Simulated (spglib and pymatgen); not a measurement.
```cif
data_Cs2K6
_chemical_formula_sum 'K6 Cs2'
_space_group_name_H-M_alt 'I4/mmm'
_space_group_IT_number 139
_space_group_name_Hall '-I 4 2'
_cell_length_a 7.02433
_cell_length_b 7.02433
_cell_length_c 14.12717
_cell_angle_alpha 90.000
_cell_angle_beta 90.000
_cell_angle_gamma 90.000
loop_
_atom_site_label
_atom_site_type_symbol
_atom_site_symmetry_multiplicity
_atom_site_Wyckoff_symbol
_atom_site_fract_x
_atom_site_fract_y
_atom_site_fract_z
_atom_site_occupancy
K1 K 4 d 0.00000 0.50000 0.25000 1
K2 K 2 b 0.00000 0.00000 0.50000 1
Cs1 Cs 2 a 0.00000 0.00000 0.00000 1
```

Question: What layers does a cut along (110) meet, and what is the surface unit cell?

Answer: Surface mesh 8.635 Å × 8.635 Å, angle 109.8°, area 70.17 Å². The stacking repeats (up to a lateral shift) every 4.967 Å. Layers (atoms within 0.1 Å grouped), per mesh:

| layer | height (Å) | atoms | gap to next (Å) |
|---|---|---|---|
| 1 | 0.00 | K2 | 2.48 |
| 2 | 2.48 | Cs K | 2.48 |

The structure is the DFT-relaxed one (GGA, GGA+U or r2SCAN) of Materials Project entry mp-1183958. (spglib and pymatgen; tolerance 0.01 Å.)
